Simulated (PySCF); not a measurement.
Gas-phase reaction: 2 AlF3.NH3 → Al2F6 + 6 H + N2

Computed with PySCF and rigid-rotor harmonic-oscillator thermochemistry at 1 bar. S°(298 K) at PBE0/def2-TZVP differs from the NASA 1993 table for Al2F6 (+7 J/mol/K); whether the harmonic model or the table's entry is off was not settled. † marks an energy on the PBE0/def2-TZVP geometry and frequencies; other levels use their own. 6-31G* has spherical d functions here. Open shells (unrestricted): H (multiplicity 2); the rest are closed-shell singlets. B3LYP is the form with VWN-RPA correlation. Adducts (AlF3.NH3) have no counterpoise correction, and HF, PBE, BLYP, B3LYP and PBE0 lack dispersion. AlF3.NH3: computed as isolated molecules; such fragments, hydroxides, amides, oligomers or adducts are transient or little studied in the gas. The harmonic model lacks anharmonicity and excited electronic states, which grow with temperature; levels with a mode under 35 cm⁻¹ are left out. Soft modes under 120 cm⁻¹ make the harmonic entropy rough for AlF3.NH3, Al2F6. Warning, point group unlike the PBE0 one: AlF3.NH3 (PBE/def2-SVP).

```tsv
level	ΔE electronic, kJ	ΔH°(298 K), kJ	ΔS°(298 K), J/K	ΔG°(2500 K), kJ
B3LYP/6-31G*	1611	1456	578	-154
BLYP/def2-TZVP†	1633	1478	572	-115
HF/def2-TZVP†	1315	1160	572	-433
PBE/def2-SVP	1593	1445	602	-216
PBE0/def2-QZVP†	1667	1513	572	-81
```
ΔH° is lowest at HF/def2-TZVP† and highest at PBE0/def2-QZVP†. No reference value is set beside these.
